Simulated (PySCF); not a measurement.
Computed IR spectrum (relative IR intensity) of a molecule C2H5NO2Si. Coordinates come from a PBE-D3(BJ)/def2-SVP optimisation. The values are those of a single conformer. Method: PySCF with PBE-D3(BJ)/def2-SVP. Frequencies are harmonic and unscaled.

Lines under 2 % of the strongest are left out, and lines within 2 cm⁻¹ are merged.

| ν (cm⁻¹) | relative intensity |
|---|---|
| 401 | 4.7 |
| 502 | 2.0 |
| 659 | 23 |
| 718 | 8.1 |
| 734 | 7.7 |
| 810 | 5.7 |
| 905 | 25 |
| 938 | 42 |
| 1071 | 56 |
| 1100 | 10 |
| 1177 | 71 |
| 1676 | 100 |
| 2173 | 34 |
| 2219 | 26 |
| 2890 | 17 |
| 3025 | 11 |
| 3054 | 6.8 |

Problem. Which molecule gave these data?
(A) C1=N[SiH2]OCO1
(B) O[Si]1(O)C=NC1
(C) [SiH3]O[C@@H]1N=CO1
(D) CC1=N[Si@H](O)O1

Solution. A, C1=N[SiH2]OCO1
